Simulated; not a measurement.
Worked example: self-consistent single point of the (001) slab of ZnS (cut from a parent of space group no. 186; 8 atoms in the cell) in the unnamed code.

Method of the run: PBE (plane waves, PAW; the unnamed code).

The change in words: vacuum of 5 angstrom (first run: 16 Å). Reference geometry:
```yaml
crystal:
  lattice:
    - [3.80580, 0.00000, 0.00000]
    - [-1.90290, 3.29592, 0.00000]
    - [0.00000, 0.00000, 26.13840]
  atoms:
    - { symbol: Zn, position: [0.33813, 0.65227, 0.45527] }
    - { symbol: Zn, position: [0.66273, 0.33099, 0.33927] }
    - { symbol: Zn, position: [0.35028, 0.67278, 0.69099] }
    - { symbol: Zn, position: [0.66088, 0.32149, 0.57514] }
    - { symbol: S, position: [0.33386, 0.67325, 0.30556] }
    - { symbol: S, position: [0.68156, 0.35064, 0.42991] }
    - { symbol: S, position: [0.32533, 0.66442, 0.54299] }
    - { symbol: S, position: [0.64723, 0.33416, 0.66086] }
```

Reference input (self-consistent single point, DFT, PBE, plane waves, default PAW files): kpoints.mp_grid.grid = 7 7 1; hamiltonian.xc = pbe; hamiltonian.pseudopotentials = {kind: paw} (the program's default PAW files); scf.occupations.method = fermi_dirac; scf.occupations.width = 0.136 eV. This run's input differs from it in these lines:

Input for the unnamed code:
```diff
@@ -5,12 +5,12 @@
     - [-1.902900, 3.295919, 0.000000]
-    - [0.000000, 0.000000, 26.138400]
+    - [0.000000, 0.000000, 15.074602]
   atoms:
-    - { symbol: Zn, position_ang: [0.045662, 2.149822, 11.900082] }
-    - { symbol: Zn, position_ang: [1.892379, 1.090920, 8.867949] }
-    - { symbol: Zn, position_ang: [0.052868, 2.217412, 18.061425] }
-    - { symbol: Zn, position_ang: [1.903442, 1.059589, 15.033344] }
-    - { symbol: S, position_ang: [-0.010544, 2.218987, 7.986823] }
-    - { symbol: S, position_ang: [1.926623, 1.155691, 11.237160] }
-    - { symbol: S, position_ang: [-0.026174, 2.189871, 14.192811] }
-    - { symbol: S, position_ang: [1.827345, 1.101381, 17.273745] }
+    - { symbol: Zn, position_ang: [0.045662, 2.149822, 6.413263] }
+    - { symbol: Zn, position_ang: [1.892379, 1.090920, 3.381128] }
+    - { symbol: Zn, position_ang: [0.052868, 2.217412, 12.574600] }
+    - { symbol: Zn, position_ang: [1.903442, 1.059589, 9.546519] }
+    - { symbol: S, position_ang: [-0.010544, 2.218987, 2.500002] }
+    - { symbol: S, position_ang: [1.926623, 1.155691, 5.750343] }
+    - { symbol: S, position_ang: [-0.026174, 2.189871, 8.705990] }
+    - { symbol: S, position_ang: [1.827345, 1.101381, 11.786922] }
 kpoints:
```

The program printed (abridged):

```
SCF iter   1: F=—  HF=-16889.618140 eV  |F-HF|=—  |Δ(HF+E_count)|=         —  Δρ=1.06e-2  dr2=3.08e0  ethr=1.77e-3  ⟨swp⟩=9.1  Hψ=5745  notcnv=0
all-band conjugate gradients solve this SCF's bands
preconditioner: auto → Resta (q_TF=auto, 2.323 Å⁻¹)
SCF iter   2: F=—  HF=-16889.061492 eV  |F-HF|=—  |Δ(HF+E_count)|=   5.57e-1  Δρ=5.52e-3  dr2=1.07e0  ethr=1.77e-3  ⟨swp⟩=2.9  Hψ=1567  notcnv=0  defer=27
   [... lines left out ...]
SCF iter  11: F=—  HF=-16888.926156 eV  |F-HF|=—  |Δ(HF+E_count)|=   4.83e-5  Δρ=9.71e-6  dr2=5.71e-7  ethr=3.40e-9  ⟨swp⟩=2.0  Hψ=1910  notcnv=0  defer=19
SCF iter  12: F=—  HF=-16888.926156 eV  |F-HF|=—  |Δ(HF+E_count)|=   1.27e-8  Δρ=5.01e-6  dr2=7.89e-7  ethr=7.93e-10  ⟨swp⟩=2.0  Hψ=1642  notcnv=0  defer=19
SCF iter  13: F=—  HF=-16888.926156 eV  |F-HF|=—  |Δ(HF+E_count)|=   1.80e-8  Δρ=2.49e-6  dr2=2.08e-7  ethr=7.93e-10  ⟨swp⟩=1.0  Hψ=1100  notcnv=0  defer=19
SCF iter  14: F=-16888.926156 eV  HF=-16888.926156 eV  |F-HF|=8.04e-9  |Δ(HF+E_count)|=   5.38e-9  Δρ=1.07e-6  dr2=1.02e-8  ethr=1.39e-10  ⟨swp⟩=11.5  Hψ=3895  notcnv=0
SCF 1 converged in 14 iterations: F = -16888.926156 eV  dr2 = 1.02e-8
Free energy (F): -16888.926156 eV
Internal energy: -16888.806849 eV  (E = F + TS)
E sigma→0 (E₀):  -16888.866502 eV
Entropy (-TS):   -0.119307 eV (-14.913 meV/atom)
Fermi energy:    4.943211 eV
--- Forces (eV/Å), atoms counted from 1 ---
  atom   1  Zn    -0.21283298     0.65460883    -0.41190435
  atom   2  Zn     0.00167925     0.13549329    -0.70834170
  atom   3  Zn    -0.73245381     0.06220396    -0.25475407
  atom   4  Zn    -0.12555987     0.16064536    -1.39883536
  atom   5  S      0.01276728    -0.11886895     0.25304013
  atom   6  S      0.18280900    -0.69642274    -0.23322106
  atom   7  S      0.12604283    -0.13892259     1.15580505
  atom   8  S      0.74754983    -0.05873690     1.59823104
--- Stress (GPa, compression-positive) ---
        1.507569      -0.641783      -0.654619
       -0.641783       0.702002       0.645729
       -0.654619       0.645729       3.598971
  P = ⅓ Tr σ = 1.9362 GPa (19.362 kbar)
  The stress holds the Pulay correction. Without it, at fixed plane waves, as pw.x and ABINIT print it: P = 1.8813 GPa
```

The run converged in 14 iterations. Against the reference run the free energy goes down by 28.3 meV/atom and the largest force goes from 1.615 to 1.765 eV/Å.

The starting cell comes from a database of computed structures (which also holds hypothetical and non-ambient phases and stackings), without a prior relaxation at this level. The slab is cut from that crystal, and its faces are unrelaxed. Its atoms were displaced at random. Spin polarisation is off, though cut faces can carry moments; the slab shows no gap. The two faces of this cut differ, and no dipole correction was used. Forces in this geometry exceed 1 eV/Å.
